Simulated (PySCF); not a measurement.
Gas-phase reaction: 2 SiHF3 + 2 SiH4 ⇌ 3 F2 + i-Si4H10

Method: PySCF energies plus ideal-gas RRHO corrections (1 bar). † marks an energy on the PBE0/def2-TZVP geometry and frequencies; other levels use their own. MP2 freezes the core. 6-31G* has spherical d functions here. All species are closed-shell singlets. B3LYP is the form with VWN-RPA correlation. MP2 isn't extrapolated to the basis-set limit.

ωB97M-V/def2-TZVP† gives ΔH°(298 K) = 2455 kJ.

What do r2SCAN/def2-TZVP†, MP2/def2-TZVPP†, B3LYP/6-31G* give?

r2SCAN/def2-TZVP†: 2420 kJ; MP2/def2-TZVPP†: 2574 kJ; B3LYP/6-31G*: 2330 kJ. For scale, ΔH°(298 K) is 2455 kJ at this level, 2418 kJ at ωB97X-V/def2-TZVP†, and runs from 2165 to 2687 kJ over the 17 levels computed.
